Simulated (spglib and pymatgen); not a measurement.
## Zr₃(Cu₂Ge)₂: a form to analyse

```cif
data_Cu4Ge2Zr3
_chemical_formula_sum 'Zr3 Cu4 Ge2'
_space_group_name_H-M_alt 'P-62m'
_space_group_IT_number 189
_space_group_name_Hall 'P -6 -2'
_cell_length_a 6.40496
_cell_length_b 6.40496
_cell_length_c 4.00452
_cell_angle_alpha 90.000
_cell_angle_beta 90.000
_cell_angle_gamma 120.000
loop_
_atom_site_label
_atom_site_type_symbol
_atom_site_symmetry_multiplicity
_atom_site_Wyckoff_symbol
_atom_site_fract_x
_atom_site_fract_y
_atom_site_fract_z
_atom_site_occupancy
Zr1 Zr 3 g 0.40850 0.40850 0.50000 1
Cu1 Cu 1 b 0.00000 0.00000 0.50000 1
Cu2 Cu 3 f 0.00000 0.23863 0.00000 1
Ge1 Ge 2 c 0.33333 0.66667 0.00000 1
```

Problem. Which lines does a powder of this crystal give with Ag Kα radiation (λ = 0.560885 Å)?

Solution. Simulated powder pattern, Ag Kα, λ = 0.560885 Å (kinematic, ideal powder, no thermal factors, no anomalous dispersion; the 30 strongest lines at most, above 1 %, up to 2θ = 30°):

| 2θ (°) | I/Imax (%) | hkl |
|---|---|---|
| 10.05 | 4.0 | (1 1 -2 0) |
| 11.61 | 4.9 | (2 0 -2 0) |
| 12.88 | 100 | (1 1 -2 1) |
| 14.13 | 96 | (2 0 -2 1) |
| 15.37 | 45 | (2 1 -3 0) |
| 16.10 | 38 | (0002) |
| 17.37 | 29 | (2 1 -3 1) |
| 17.45 | 27 | (3 0 -3 0) |
| 19.02 | 1.6 | (1 1 -2 2) |
| 19.90 | 2.2 | (2 0 -2 2) |
| 20.17 | 5.6 | (2 2 -4 0) |
| 21.01 | 9.2 | (3 1 -4 0) |
| 22.33 | 30 | (2 1 -3 2) |
| 22.52 | 19 | (3 1 -4 1) |
| 23.34 | 1.8 | (4 0 -4 0) |
| 23.83 | 21 | (3 0 -3 2) |
| 25.46 | 1.8 | (3 2 -5 0) |
| 25.92 | 5.1 | (2 2 -4 2) |
| 26.31 | 12 | (1 1 -2 3) |
| 26.58 | 9.1 | (3 1 -4 2) |
| 26.74 | 27 | (3 2 -5 1) |
| 26.79 | 6.6 | (4 1 -5 0) |
| 26.97 | 14 | (2 0 -2 3) |
| 28.01 | 9.3 | (4 1 -5 1) |
| 28.48 | 1.7 | (4 0 -4 2) |
| 28.84 | 5.4 | (2 1 -3 3) |
| 29.29 | 5.2 | (5 0 -5 0) |

Structure: Materials Project mp-15985, relaxed with DFT. Worked out with spglib and pymatgen to 0.01 Å.
